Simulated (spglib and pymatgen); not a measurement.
Fe$_{2}$TeO$_{5}$: a form to analyse

Space group P2₁/c (No. 14); a = 7.7770 Å, b = 5.0421 Å, c = 10.9544 Å, α = γ = 90.00°, β = 102.99°

| atom | site | symmetry | x | y | z |
|---|---|---|---|---|---|
| Fe | 4e | 1 | 0.1851 | 0.0476 | 0.0920 |
| Fe | 4e | 1 | 0.0302 | 0.0716 | 0.3689 |
| Te | 4e | 1 | 0.6438 | 0.0609 | 0.1667 |
| O | 4e | 1 | 0.1004 | 0.8733 | 0.2329 |
| O | 4e | 1 | 0.2586 | 0.2974 | 0.4344 |
| O | 4e | 1 | 0.9490 | 0.2499 | 0.0155 |
| O | 4e | 1 | 0.5762 | 0.3800 | 0.3396 |
| O | 4e | 1 | 0.2310 | 0.3989 | 0.1825 |

### Question
Which lines does a powder of this crystal give with neutron radiation (λ = 1.5401 Å)?

### Answer
Simulated powder pattern, neutron, λ = 1.5401 Å (kinematic, ideal powder, no thermal factors, coherent scattering alone; the 30 strongest lines at most, above 1 %, up to 2θ = 90°):

```csv
2θ (°),d (Å),I/Imax (%),hkl
11.66,7.578,100,(100)
18.03,4.915,19,(-1 0 2)
19.45,4.559,15,(011)
23.70,3.751,13,(111)
30.82,2.898,51,(-1 1 3)
32.10,2.785,50,(211)
39.87,2.258,37,(310)
40.80,2.209,52,(-2 1 4)
42.50,2.125,33,(311)
43.97,2.057,13,(023)
47.21,1.923,41,(123)
47.43,1.915,20,(-2 1 5)
49.70,1.833,20,(024)
50.44,1.807,20,(-3 2 1)
51.28,1.779,20,(-3 2 2)
53.14,1.722,29,(124)
54.89,1.671,31,(402)+(-2 1 6)
60.03,1.539,29,(125)
60.16,1.536,15,(230)
61.17,1.514,34,(-2 3 2)
62.04,1.494,43,(-1 1 7)
63.25,1.469,26,(413)
63.32,1.467,36,(-5 0 4)
64.56,1.442,16,(232)
65.90,1.416,14,(315)
66.91,1.397,26,(-3 3 2)
70.02,1.342,15,(-5 1 5)
74.91,1.266,14,(108)
81.62,1.178,21,(208)
84.32,1.147,19,(-6 2 1)+(218)
```

Coordinates from mp-560112 of the Materials Project (computed, not measured). (spglib and pymatgen; tolerance 0.01 Å.)
